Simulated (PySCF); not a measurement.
BClH4O2SSi, SMILES Cl[SiH2]SB(O)O. Atoms are numbered in the order given.

```xyz
10

Si     1.2751    -0.6854     0.3712
Cl     1.8478     0.1415    -1.4472
S     -0.2589     0.4699     1.3370
B     -1.6702     0.1696     0.1798
O     -2.8542     0.8190     0.3402
O     -1.5081    -0.7120    -0.8377
H      0.8538    -2.0849     0.1361
H      2.4371    -0.6160     1.2916
H     -2.8741     1.4464     1.0723
H     -2.2880    -0.7778    -1.4053
```
Charge 0, spin multiplicity 1.

Geometry optimised at B3LYP-D3(BJ)/def2-SVP. The structure was generated by enumeration, and PubChem lists no compound with its InChIKey, so it may never have been made. Other conformers were not sampled.

Method: PBE0/pcSseg-1 run with PySCF.

GIAO shieldings, no solvent; atoms listed in one row are averaged. δ = σ(ref) − σ: ²⁹Si against TMS (σ = 352.7 ppm); ³⁵Cl against HCl (σ = 945.9 ppm); ³³S against H2S (σ = 716.7 ppm); ¹¹B against BF3 (σ = 88.8 ppm); ¹⁷O against H2O (σ = 334.2 ppm); ¹H against TMS (σ = 31.56 ppm), references at their B3LYP-D3(BJ)/def2-TZVP geometries, non-relativistic (without spin–orbit terms, shifts of atoms bonded to Cl or Br come out too high).

Task: Estimate the chemical shifts. (The exact figures need the calculation; the answer reports its results.)

Result: 
| nucleus | atoms | count | δ (ppm) |
|---|---|---|---|
| ²⁹Si | Si1 | 1 | 3.3 |
| ³⁵Cl | Cl2 | 1 | 24.7 |
| ³³S | S3 | 1 | 57.5 |
| ¹¹B | B4 | 1 | 17.2 |
| ¹⁷O | O5 | 1 | 135.6 |
| ¹⁷O | O6 | 1 | 121.3 |
| ¹H | H7 | 1 | 6.09 |
| ¹H | H8 | 1 | 5.70 |
| ¹H | H9, H10 | 2 | 4.51 |
